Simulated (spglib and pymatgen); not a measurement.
# Ho2CoSi2 in C2/m

Space group C2/m (No. 12); a = 10.3031 Å, b = 4.1319 Å, c = 9.9111 Å, α = 90.00°, β = 119.13°, γ = 90.00°

```
atom  site  symmetry       x       y       z
----  ----  --------  ------  ------  ------
Ho      4i         m  0.0011  0.0000  0.3280
Ho      4i         m  0.1874  0.0000  0.1032
Co      4i         m  0.2711  0.0000  0.6258
Si      4i         m  0.3475  0.0000  0.4353
Si      4i         m  0.4973  0.0000  0.1260
```

Task: Decompose the zone-centre vibrations into irreducible representations and say which are IR or Raman active.

Result: Point group 2/m, 10 atoms in the primitive cell, 30 modes. Γ = 10Ag + 5Bg + 5Au + 10Bu. Acoustic: Au + 2Bu. IR active: 4Au + 8Bu. Raman active: 10Ag + 5Bg. Silent: none. (Labels as in phonopy's character tables, standard setting.)

The structure is the DFT-relaxed one (GGA, GGA+U or r2SCAN) of Materials Project entry mp-1205777. By spglib and pymatgen, symprec 0.01 Å.
